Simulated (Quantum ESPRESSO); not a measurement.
Output of a Quantum ESPRESSO run (abridged):

```
     Message from routine setup:
     using ibrav=0 with symmetry is DISCOURAGED, use correct ibrav instead
     G-vector sticks info
     --------------------
     sticks:   dense  smooth     PW     G-vecs:    dense   smooth      PW
     Sum        2853    1431    503                61261    21557    4479

     bravais-lattice index     =            0
     lattice parameter (alat)  =      10.2597  a.u.
     unit-cell volume          =     452.8437 (a.u.)^3
     number of atoms/cell      =            6
     number of atomic types    =            2
     number of electrons       =        48.00
     number of Kohn-Sham states=           29
     kinetic-energy cutoff     =      50.0000  Ry
     charge density cutoff     =     400.0000  Ry
     scf convergence threshold =      1.0E-11
     mixing beta               =       0.7000
     number of iterations used =            8  plain     mixing
     Exchange-correlation= SLA  PZ   NOGX NOGC
                           (   1   1   0   0   0   0   0)

     crystal axes: (cart. coord. in units of alat)
               a(1) = (  -0.346836   0.346836   0.871441 )
               a(2) = (   0.346836  -0.346836   0.871441 )
               a(3) = (   0.346836   0.346836  -0.871441 )

     reciprocal axes: (cart. coord. in units 2 pi/alat)
               b(1) = (  0.000000  1.441605  0.573762 )
               b(2) = (  1.441605  0.000000  0.573762 )
               b(3) = (  1.441605  1.441605  0.000000 )

     ./ti_lda_v1.4.uspp.F.UPF
     Pseudo is Ultrasoft + core correction, Zval = 12.0
     Using radial grid of  851 points,  6 beta functions with:
     Q(r) pseudized with  6 coefficients,  rinner =    1.000   1.000   1.000
                                                       1.000   1.000

     ./o_lda_v1.2.uspp.F.UPF
     Pseudo is Ultrasoft + core correction, Zval =  6.0
     Using radial grid of  737 points,  5 beta functions with:
     Q(r) pseudized with  8 coefficients,  rinner =    0.900   0.900   0.900
                                                       0.900   0.900

     atomic species   valence    mass     pseudopotential
     Ti               12.00    47.86700     Ti( 1.00)
     O                 6.00    15.99900     O ( 1.00)

      4 Sym. Ops. (no inversion) found

   Cartesian axes

     site n.     atom                  positions (alat units)
         1        Ti     tau(   1) = (   0.0000000   0.3468356   0.4449301  )
         2        Ti     tau(   2) = (   0.0000000   0.0000000   0.0000000  )
         3        O      tau(   3) = (   0.0000000   0.3468356   0.0732011  )
         4        O      tau(   4) = (   0.0000000   0.0000000   1.3803632  )
         5        O      tau(   5) = (   0.0000000   0.0000000   0.3625196  )
         6        O      tau(   6) = (   0.0000000   0.3468356   0.7982403  )

     number of k points=    18  Fermi-Dirac smearing, width (Ry)=  0.0015
                       cart. coord. in units 2pi/alat
        k(    1) = (   0.0000000   0.0000000   0.0000000), wk =   0.0312500
        k(    2) = (   0.3604013   0.3604013   0.0000000), wk =   0.1250000
        k(    3) = (  -0.7208026  -0.7208026   0.0000000), wk =   0.0625000
   [... 15 lines left out ...]

     Dense  grid:    61261 G-vectors     FFT dimensions: (  72,  72,  72)

     Smooth grid:    21557 G-vectors     FFT dimensions: (  48,  48,  48)

     Initial potential from superposition of free atoms

     starting charge      45.9999, renormalised to      48.0000

     negative rho (up, down):  1.452E-03 0.000E+00

     Self-consistent Calculation

     iteration #  1     ecut=    50.00 Ry     beta= 0.70
     Davidson diagonalization with overlap
     ethr =  1.00E-02,  avg # of iterations =  2.0

     negative rho (up, down):  2.784E-03 0.000E+00

     total energy              =    -367.76967559 Ry
     estimated scf accuracy    <       1.15122036 Ry

     iteration #  2     ecut=    50.00 Ry     beta= 0.70
     Davidson diagonalization with overlap
     ethr =  2.40E-03,  avg # of iterations =  5.3

     negative rho (up, down):  1.045E-03 0.000E+00

     total energy              =    -365.04857128 Ry
     estimated scf accuracy    <      23.90386124 Ry

     iteration #  3     ecut=    50.00 Ry     beta= 0.70
     Davidson diagonalization with overlap
     ethr =  2.40E-03,  avg # of iterations =  5.3

     negative rho (up, down):  1.109E-03 0.000E+00

     total energy              =    -368.45866931 Ry
     estimated scf accuracy    <       0.31030764 Ry

   [... 13 blocks of this kind left out ...]

     iteration # 17     ecut=    50.00 Ry     beta= 0.70
     Davidson diagonalization with overlap
     ethr =  4.28E-13,  avg # of iterations =  3.8

     negative rho (up, down):  1.386E-03 0.000E+00

     total energy              =    -368.43104716 Ry
     estimated scf accuracy    <          1.1E-11 Ry

     iteration # 18     ecut=    50.00 Ry     beta= 0.70
     Davidson diagonalization with overlap
     ethr =  1.00E-13,  avg # of iterations =  2.8

     negative rho (up, down):  1.386E-03 0.000E+00

     End of self-consistent calculation

          k = 0.0000 0.0000 0.0000 (  2681 PWs)   bands (ev):

   -48.5097 -48.4375 -25.3572 -25.1196 -25.0565 -25.0168 -24.9932 -24.9114
   -10.2701  -9.2229  -8.9785  -8.6187   3.1037   3.1800   3.3038   3.6472
     4.8982   5.0660   5.0680   6.3990   6.4048   6.4062   6.5633   6.7576
     9.2056  10.0068  11.0193  11.2078  11.2114

          k = 0.3604 0.3604 0.0000 (  2715 PWs)   bands (ev):

   -48.4972 -48.4459 -25.3509 -25.2018 -25.1056 -25.0632 -24.9973 -24.9034
    -9.6964  -8.9100  -8.7296  -8.4525   2.4320   2.7815   2.9250   3.8059
     4.1899   4.5690   4.6423   5.1702   5.2649   6.1639   6.5672   6.8924
    10.1434  10.3131  10.7022  10.9320  10.9769

   [... 16 blocks of this kind left out ...]

     the Fermi energy is     8.5235 ev

!    total energy              =    -368.43104716 Ry
     estimated scf accuracy    <          1.4E-13 Ry
     smearing contrib. (-TS)   =      -0.00000000 Ry
     internal energy E=F+TS    =    -368.43104716 Ry

     The total energy is F=E-TS. E is the sum of the following terms:
     one-electron contribution =    -159.24535077 Ry
     hartree contribution      =     100.59715003 Ry
     xc contribution           =     -64.47653222 Ry
     ewald contribution        =    -245.30631421 Ry

     convergence has been achieved in  18 iterations

     negative rho (up, down):  1.386E-03 0.000E+00

     Forces acting on atoms (cartesian axes, Ry/au):

     atom    1 type  1   force =    -0.00000000   -0.00000000   -0.03398352
     atom    2 type  1   force =     0.00000000    0.00000000    0.01709739
     atom    3 type  2   force =     0.00000000    0.00000000    0.00103309
     atom    4 type  2   force =     0.00000000    0.00000000    0.00328186
     atom    5 type  2   force =     0.00000000    0.00000000    0.00521808
     atom    6 type  2   force =     0.00000000    0.00000000    0.00735310

     Total force =     0.039247     Total SCF correction =     0.000001

     negative rho (up, down):  1.386E-03 0.000E+00
          total   stress  (Ry/bohr**3)                   (kbar)     P=      -26.23
  -0.00001660   0.00000000   0.00000000           -2.44        0.00        0.00
   0.00000000  -0.00042090   0.00000000            0.00      -61.92        0.00
   0.00000000  -0.00000000  -0.00009735            0.00       -0.00      -14.32

   JOB DONE.
```

### Question
Write an input that gives this output.

### Answer
Other spellings and defaults could give the same log, and not every line can be read from it. The input that was run (DFT, LDA (PZ), plane waves, GBRV 1.5 ultrasoft (LDA) pseudopotentials):

```fortran
&CONTROL
    calculation = 'scf',
    outdir = './work',
    pseudo_dir = './',
    tprnfor = .true.,
    tstress = .true.,
/
&SYSTEM
    ibrav = 0,
    nat = 6,
    ntyp = 2,
    ecutwfc = 50,
    ecutrho = 400,
    occupations = 'smearing',
    smearing = 'fermi-dirac',
    degauss = 0.00147,
/
&ELECTRONS
    conv_thr = 1.0e-11,
    mixing_beta = 0.7,
/
ATOMIC_SPECIES
Ti    47.8670  ti_lda_v1.4.uspp.F.UPF
O     15.9990  o_lda_v1.2.uspp.F.UPF
CELL_PARAMETERS {angstrom}
  -1.883038000     1.883038000     4.731225000
   1.883038000    -1.883038000     4.731225000
   1.883038000     1.883038000    -4.731225000
ATOMIC_POSITIONS {angstrom}
Ti    0.000000000    1.883038000    2.415612086
Ti    0.000000000    0.000000000    0.000000000
O     0.000000000    1.883038000    0.397422900
O     0.000000000    0.000000000    7.494260400
O     0.000000000    0.000000000    1.968189600
O     0.000000000    1.883038000    4.333802100
K_POINTS {automatic}
4 4 4  0 0 0
```

The starting cell has typed, rounded lattice constants, without a prior relaxation at this level. Its lattice was rescaled by up to half a per cent. One atom was moved a little off its site on purpose.
